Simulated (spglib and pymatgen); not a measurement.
**CaGeAu in Pnma**

```cif
data_Au12Ca12Ge12
_chemical_formula_sum 'Ca12 Ge12 Au12'
_space_group_name_H-M_alt 'Pnma'
_space_group_IT_number 62
_space_group_name_Hall '-P 2ac 2n'
_cell_length_a 21.65923
_cell_length_b 4.51386
_cell_length_c 7.75469
_cell_angle_alpha 90.000
_cell_angle_beta 90.000
_cell_angle_gamma 90.000
loop_
_space_group_symop_operation_xyz
  'x, y, z'
  '-x, -y, -z'
  '-x+1/2, -y, z+1/2'
  'x+1/2, y, -z+1/2'
  'x+1/2, -y+1/2, -z+1/2'
  '-x+1/2, y+1/2, z+1/2'
  '-x, y+1/2, -z'
  'x, -y+1/2, z'
loop_
_atom_site_label
_atom_site_type_symbol
_atom_site_symmetry_multiplicity
_atom_site_Wyckoff_symbol
_atom_site_fract_x
_atom_site_fract_y
_atom_site_fract_z
_atom_site_occupancy
Ca1 Ca 4 c 0.00080 0.25000 0.71620 1
Ca2 Ca 4 c 0.16620 0.25000 0.79180 1
Ca3 Ca 4 c 0.16720 0.75000 0.20720 1
Ge1 Ge 4 c 0.39590 0.25000 0.08590 1
Ge2 Ge 4 c 0.27180 0.25000 0.08300 1
Ge3 Ge 4 c 0.06870 0.25000 0.09090 1
Au1 Au 4 c 0.43220 0.25000 0.41650 1
Au2 Au 4 c 0.23840 0.25000 0.41270 1
Au3 Au 4 c 0.09440 0.25000 0.41650 1
```

Q: Decompose the zone-centre vibrations into irreducible representations and say which are IR or Raman active.

A: Point group mmm, 36 atoms in the primitive cell, 108 modes. Γ = 18Ag + 9B1g + 18B2g + 9B3g + 9Au + 18B1u + 9B2u + 18B3u. Acoustic: B1u + B2u + B3u. IR active: 17B1u + 8B2u + 17B3u. Raman active: 18Ag + 9B1g + 18B2g + 9B3g. Silent: 9Au. (Labels as in phonopy's character tables, standard setting.)

Q: State what symmetry allows for the dielectric, piezoelectric and elastic tensors.

A: 
```
Item                                                                                   Result
------------------------  -------------------------------------------------------------------
Point group                                                                               mmm
Centre of inversion                                                                       yes
Chiral (Sohncke) group                                                                     no
Spontaneous polarisation                                                            forbidden
Dielectric tensor                                       3 independent; non-zero ε11, ε22, ε33
Piezoelectric tensor                                                                 all zero
Elastic tensor            9 independent; non-zero C11, C12, C13, C22, C23, C33, C44, C55, C66
```

(Cartesian frame: a along x, b in the xy plane; Voigt indices.)

Structure: Materials Project mp-21710, relaxed with DFT. Analysis: spglib and pymatgen, 0.01 Å.
